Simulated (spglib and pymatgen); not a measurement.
```cif
data_Al40Ru8Tb4
_chemical_formula_sum 'Tb4 Al40 Ru8'
_space_group_name_H-M_alt 'Cmcm'
_space_group_IT_number 63
_space_group_name_Hall '-C 2c 2'
_cell_length_a 9.02424
_cell_length_b 10.20111
_cell_length_c 9.08028
_cell_angle_alpha 90.000
_cell_angle_beta 90.000
_cell_angle_gamma 90.000
loop_
_space_group_symop_operation_xyz
  'x, y, z'
  '-x, -y, -z'
  '-x, -y, z+1/2'
  'x, y, -z+1/2'
  'x, -y, -z'
  '-x, y, z'
  '-x, y, -z+1/2'
  'x, -y, z+1/2'
  'x+1/2, y+1/2, z'
  '-x+1/2, -y+1/2, -z'
  '-x+1/2, -y+1/2, z+1/2'
  'x+1/2, y+1/2, -z+1/2'
  'x+1/2, -y+1/2, -z'
  '-x+1/2, y+1/2, z'
  '-x+1/2, y+1/2, -z+1/2'
  'x+1/2, -y+1/2, z+1/2'
loop_
_atom_site_label
_atom_site_type_symbol
_atom_site_symmetry_multiplicity
_atom_site_Wyckoff_symbol
_atom_site_fract_x
_atom_site_fract_y
_atom_site_fract_z
_atom_site_occupancy
Tb1 Tb 4 c 0.00000 0.12656 0.75000 1
Al1 Al 8 f 0.00000 0.62332 0.05008 1
Al2 Al 8 e 0.22691 0.00000 0.00000 1
Al3 Al 8 f 0.00000 0.15829 0.10054 1
Al4 Al 8 g 0.27525 0.13530 0.25000 1
Al5 Al 8 g 0.14983 0.36911 0.25000 1
Ru1 Ru 8 d 0.25000 0.25000 0.00000 1
```

**Question.** Compute the powder pattern for Ag Kα radiation (λ = 0.560885 Å).

**Answer.** Simulated powder pattern, Ag Kα, λ = 0.560885 Å (kinematic, ideal powder, no thermal factors, no anomalous dispersion; the 30 strongest lines at most, above 1 %, up to 2θ = 30°):

```csv
2θ (°),d (Å),I/Imax (%),hkl
4.76,6.759,38,(110)
5.93,5.422,47,(111)
6.30,5.101,61,(020)
7.23,4.447,29,(021)
8.53,3.769,32,(112)
9.49,3.391,28,(022)
9.52,3.380,26,(220)
10.05,3.200,96,(202)
10.16,3.167,48,(221)
10.72,3.003,20,(131)
11.71,2.750,22,(311)
11.88,2.711,32,(222)
12.37,2.603,43,(023)
13.23,2.435,50,(312)
14.19,2.270,60,(004)
14.28,2.256,63,(400)
14.29,2.255,76,(223)
14.30,2.253,22,(330)
14.49,2.224,100,(042)
14.51,2.220,88,(240)
16.17,1.994,31,(242)
20.19,1.600,26,(404)
20.35,1.587,39,(244)
20.40,1.584,43,(442)
22.54,1.435,21,(206)
24.87,1.302,20,(623)
24.89,1.301,30,(046)
25.00,1.296,28,(640)+(552)
28.81,1.127,24,(446)
28.87,1.125,21,(644)+(571)
```

The structure is the DFT-relaxed one (GGA, GGA+U or r2SCAN) of Materials Project entry mp-1208361. By spglib and pymatgen, symprec 0.01 Å.
